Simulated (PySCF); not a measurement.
Gas-phase reaction: 2 GaBr + 3 Cl2 → 2 GaCl3 + Br2

Energies from PySCF (xtb for GFN2), thermal terms from the rigid-rotor harmonic-oscillator model, ideal gas at 1 bar. † marks an energy on the PBE0/def2-TZVP geometry and frequencies; other levels use their own. 6-31G* has spherical d functions here. All species are closed-shell singlets. B3LYP is the form with VWN-RPA correlation. Br, Ga: all electrons, no relativistic terms. The harmonic model lacks anharmonicity and excited electronic states, which grow with temperature; levels with a mode under 35 cm⁻¹ are left out.

```tsv
level	ΔE electronic, kJ	ΔH°(298 K), kJ	ΔS°(298 K), J/K	ΔG°(2000 K), kJ
B3LYP/def2-TZVP†	-746	-739	-275	-221
GFN2-xTB	-742	-736	-265	-241
HF/6-31G*	-891	-884	-280	-355
HF/def2-TZVP†	-874	-868	-275	-349
PBE0/def2-TZVP	-812	-805	-275	-286
ωB97M-V/def2-TZVP†	-811	-805	-275	-286
```
ΔH° is lowest at HF/6-31G* and highest at GFN2-xTB. No reference value is set beside these.
